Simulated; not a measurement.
Output of an unnamed-code run (abridged):

```
WARN basis.ecutwfc = 420 eV, the default
WARN dft: RAYON_NUM_THREADS=1 ignored (pool sized by the plan → 1); use --threads N
Pseudopotentials: kind: paw
Pseudopotential: Lu, paw, valence charge 25
Pseudopotential: C, paw, valence charge 4
Crystal: 3 atoms, lattice volume = 40.410 Å³
Basis set: ecut = 420 eV, 807 PW (Γ), exchange–correlation on 54×54×54 points (8 copies of the dense FFT grid, shifted against one another)
Bands: 21, of which v1, the nominal top of the filled ones, is band 17 counted from 1 (16 counted from 0)
Symmetry: 1 space group operations
Space group: P1 (ITA 1), of the structure as read, at distance tolerance 3.4e-5 Å
k-points: 226 of 448 (time reversal used)
PAW frozen core: Lu, regenerated for the run's functional, and the local potential with it
PAW frozen core: C, regenerated for the run's functional, and the local potential with it
Initial density: superposition of atomic densities (chi_scale 0.1, normalization cell, long waves kept (reshape's long-wave potential 0.00 eV rms))
Initial wavefunctions: pseudopotential atomic-orbital guess
Eigensolver: davidson
Functional: x = pbesol(κ = 0.804, μ = 0.12345679012345678), c = pbesol(β = 0.046)
SCF iter   1: F=—  HF=-15106.322576 eV  |F-HF|=—  |Δ(HF+E_count)|=         —  Δρ=7.16e-2  dr2=1.88e0  ethr=3.10e-3  ⟨swp⟩=5.2  Hψ=25797  notcnv=0
all-band conjugate gradients solve this SCF's bands
preconditioner: auto → Kerker (q_TF=auto, 2.638 Å⁻¹)
SCF iter   2: F=—  HF=-15105.908869 eV  |F-HF|=—  |Δ(HF+E_count)|=   4.14e-1  Δρ=3.99e-2  dr2=5.85e-1  ethr=3.10e-3  ⟨swp⟩=3.0  Hψ=9812  notcnv=0
SCF iter   3: F=—  HF=-15105.747485 eV  |F-HF|=—  |Δ(HF+E_count)|=   1.61e-1  Δρ=1.09e-2  dr2=6.04e-2  ethr=1.77e-3  ⟨swp⟩=2.9  Hψ=9331  notcnv=0
SCF iter   4: F=—  HF=-15105.714841 eV  |F-HF|=—  |Δ(HF+E_count)|=   3.26e-2  Δρ=6.98e-3  dr2=2.22e-2  ethr=1.83e-4  ⟨swp⟩=3.2  Hψ=12421  notcnv=0  defer=2
SCF iter   5: F=—  HF=-15105.709639 eV  |F-HF|=—  |Δ(HF+E_count)|=   5.20e-3  Δρ=2.87e-3  dr2=5.07e-3  ethr=6.72e-5  ⟨swp⟩=2.2  Hψ=7700  notcnv=0  defer=2
SCF iter   6: F=—  HF=-15105.709548 eV  |F-HF|=—  |Δ(HF+E_count)|=   9.03e-5  Δρ=6.97e-4  dr2=2.50e-4  ethr=1.54e-5  ⟨swp⟩=2.1  Hψ=7708  notcnv=0  defer=2
SCF iter   7: F=—  HF=-15105.709634 eV  |F-HF|=—  |Δ(HF+E_count)|=   8.58e-5  Δρ=2.35e-4  dr2=2.73e-5  ethr=7.57e-7  ⟨swp⟩=2.3  Hψ=8405  notcnv=0  defer=2
SCF iter   8: F=—  HF=-15105.709636 eV  |F-HF|=—  |Δ(HF+E_count)|=   1.46e-6  Δρ=5.25e-5  dr2=7.04e-7  ethr=8.27e-8  ⟨swp⟩=2.9  Hψ=10909  notcnv=0  defer=2
SCF iter   9: F=—  HF=-15105.709636 eV  |F-HF|=—  |Δ(HF+E_count)|=   6.01e-7  Δρ=1.81e-5  dr2=9.54e-8  ethr=3.03e-10  ⟨swp⟩=11.1  Hψ=36545  notcnv=0
SCF iter  10: F=-15105.709636 eV  HF=-15105.709636 eV  |F-HF|=3.32e-9  |Δ(HF+E_count)|=   2.05e-8  Δρ=6.62e-6  dr2=1.79e-8  ethr=2.89e-10  ⟨swp⟩=7.0  Hψ=25858  notcnv=0
SCF 1 converged in 10 iterations: F = -15105.709636 eV  dr2 = 1.79e-8
SCF converged after 10 iterations
Free energy (F): -15105.709636 eV
Harris-Foulkes:  -15105.709636 eV  (|F-HF|=3.32e-9)
Internal energy: -15105.672275 eV  (E = F + TS)
E sigma→0 (E₀):  -15105.690955 eV
Entropy (-TS):   -0.037361 eV (-12.454 meV/atom)
Fermi energy:    13.279998 eV
--- Per-component energies (eV) ---
  E_band       = 26.892331
  E_kinetic    = 589.042481
  E_local      = -7117.205095  (includes V_loc(G=0)·N_el)
  E_nonlocal   = 731.436098
  E_hartree    = 2964.404568
  E_xc         = -299.420107
  E_vxc        = -367.256117  (∫ρ·V_xc dr)
  E_paw        = -7491.030896  (= ΣΔE_a)
  E_vpaw       = 262.064213  (= ΣTr[D̂ρ^β])
  E_aug_tail   = 0.000011  (compensation charges beyond the density's cutoff)
  E_ewald      = -4484.133421
  E_core_change = 1.234086  (= ΣΔE_core)
  E_smearing   = -0.037361  (= −TS)
  E_closure    = -0.000000  (closes the sum)
  Σ components = -15105.709636   (vs F -15105.709636, Δ=0.00e0)
--- Forces (eV/Å), atoms counted from 1 ---
  atom   1  Lu     0.00674621     0.00841884     0.18075251
  atom   2  C     -0.15494119    -1.66273002     0.00796222
  atom   3  C      0.14819835     1.65434514    -0.18871395
  max |Σ_I F_I| component: 3.40e-5 eV/Å
--- Stress (GPa, compression-positive) ---
       -3.285455       0.445473      -0.031161
        0.445472     -12.763914       0.221152
       -0.031161       0.221152      -4.353053
  P = ⅓ Tr σ = -6.8008 GPa (-68.008 kbar)
  The stress holds the Pulay correction. Without it, at fixed plane waves, as pw.x and ABINIT print it: P = -6.9850 GPa
--- Band table (eV; the first three rows and the last of 226) ---
  k-point 0: bands = ["-42.7552", "-13.4253", "-13.3878", "-13.3390", "-2.1495", "7.1982", "7.2947", "8.2680", "8.2722", "8.4377", "8.4514", "8.4987", "8.5018", "9.1853", "10.7978", "10.7999", "10.8746", "12.4309", "15.7952", "15.9101", "17.7272"]
  k-point 1: bands = ["-42.7533", "-13.4366", "-13.3975", "-13.3807", "-2.0168", "6.4554", "7.8440", "8.2769", "8.2808", "8.4425", "8.4591", "8.4883", "8.4897", "9.1546", "10.2674", "10.3546", "11.5030", "13.2853", "15.7236", "16.2416", "17.9037"]
  k-point 2: bands = ["-42.7486", "-13.5121", "-13.4289", "-13.4205", "-1.7435", "5.9770", "8.1027", "8.2864", "8.3068", "8.4507", "8.4532", "8.4700", "8.4731", "9.1256", "9.8735", "9.9754", "11.7500", "14.1726", "16.0315", "17.1608", "18.3508"]
  k-point 225: bands = ["-42.7471", "-13.5648", "-13.4622", "-13.4108", "-1.3807", "5.7056", "7.9785", "8.2901", "8.3685", "8.4413", "8.4514", "8.4641", "8.4786", "8.9881", "9.0818", "9.3363", "13.1771", "14.1801", "16.8991", "17.4659", "19.5172"]
```

The structure:

```
CELL_PARAMETERS angstrom
     -1.77805     2.33676     2.43151
      1.77805    -2.33676     2.43151
      1.77805     2.33676    -2.43151
ATOMIC_POSITIONS crystal
  Lu 0.99730 0.99723 0.99969
  C  0.64325 0.50453 0.14822
  C  0.35945 0.49824 0.85209
```

Task: What input produced this log?

Result: Other spellings and defaults could give the same log, and not every line can be read from it. The input that was run (DFT, PBEsol, plane waves, PAW files made with PBE):

Input for the unnamed code:
```yaml
crystal:
  lattice:
    - [-1.778045, 2.336755, 2.431505]
    - [1.778045, -2.336755, 2.431505]
    - [1.778045, 2.336755, -2.431505]
  atoms:
    - { symbol: Lu, position: [-0.002697, -0.002770, -0.000312] }
    - { symbol: C, position: [0.643249, 0.504530, 0.148219] }
    - { symbol: C, position: [0.359448, 0.498240, 0.852093] }
kpoints:
  mp_grid:
    grid: [7, 8, 8]
hamiltonian:
  xc: pbesol
  pseudopotentials:
    paw: { folder: ./paw }
    kind: paw
scf:
  occupations:
    method: gaussian
    width: 0.272
output:
  forces: true
  eigenvalues: true
  stress: true
```

The starting cell comes from a database of computed structures (which also holds hypothetical and non-ambient phases and stackings), without a prior relaxation at this level. Its atoms were displaced at random from the sites of space group no. 71. Spin-orbit coupling is off. With a pressure of about -7 GPa the cell is away from its equilibrium volume at this level. Forces in this geometry exceed 1 eV/Å. The unnamed code's pressure includes its estimate of the finite-basis (Pulay) stress.

The unnamed code is a program for electronic structure.
